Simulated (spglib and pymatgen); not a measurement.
```
CELL_PARAMETERS angstrom
      1.92209    -5.24681     0.00000
      1.92209     5.24681     0.00000
      0.00000     0.00000    14.13956
ATOMIC_POSITIONS crystal
  Zr 0.62212 0.37788 0.25000
  Zr 0.37788 0.62212 0.75000
  Zr 0.92801 0.07199 0.39250
  Zr 0.07199 0.92801 0.60750
  Zr 0.07199 0.92801 0.89250
  Zr 0.92801 0.07199 0.10750
  Sb 0.33270 0.66730 0.25000
  Sb 0.66730 0.33270 0.75000
  Sb 0.35858 0.64142 0.95098
  Sb 0.64142 0.35858 0.04902
  Sb 0.64142 0.35858 0.45098
  Sb 0.35858 0.64142 0.54902
```

Question: Compute the reciprocal basis b1, b2, b3 (a_i·b_j = 2π δ_ij).

Answer: rows in 1/Å:
```
 1.6345  -0.5988   0.0000
 1.6345   0.5988   0.0000
 0.0000   0.0000   0.4444
```

Zone volume 0.8698 Å⁻³.

Question: How many irreducible k-points remain of a Γ-centred 9×9×3 mesh, with time reversal?

Answer: 50 of 243.

The structure is the DFT-relaxed one (GGA, GGA+U or r2SCAN) of Materials Project entry mp-10638. By spglib and pymatgen, symprec 0.01 Å.
